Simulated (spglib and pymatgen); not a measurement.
**Na$_{3}$Rh(NO$_{2}$)$_{6}$ in R-3m**

Space group R-3m, hexagonal axes (No. 166); a = b = 8.103 Å, c = 15.084 Å, α = β = 90.00°, γ = 120.00°

| atom | site | symmetry | x | y | z |
|---|---|---|---|---|---|
| Na | 6c | 3m | 0.0000 | 0.0000 | 0.2652 |
| Na | 3b | -3m | 0.0000 | 0.0000 | 0.5000 |
| Rh | 3a | -3m | 0.0000 | 0.0000 | 0.0000 |
| N | 18h | .m | 0.1254 | 0.2509 | 0.0762 |
| O | 18h | .m | 0.1235 | 0.2471 | 0.1586 |
| O | 18h | .m | 0.2043 | 0.4087 | 0.0373 |

Question: How many optical modes are there at Γ, of which symmetry, and which show in IR and Raman spectra?

Answer: Point group -3m, 22 atoms in the primitive cell, 66 modes. Γ = 7A1g + 3A2g + 10Eg + 3A1u + 9A2u + 12Eu. Acoustic: A2u + Eu. IR active: 8A2u + 11Eu. Raman active: 7A1g + 10Eg. Silent: 3A2g + 3A1u. (Labels as in phonopy's character tables, standard setting.)

The structure is the DFT-relaxed one (GGA, GGA+U or r2SCAN) of Materials Project entry mp-14374. By spglib and pymatgen, symprec 0.01 Å.
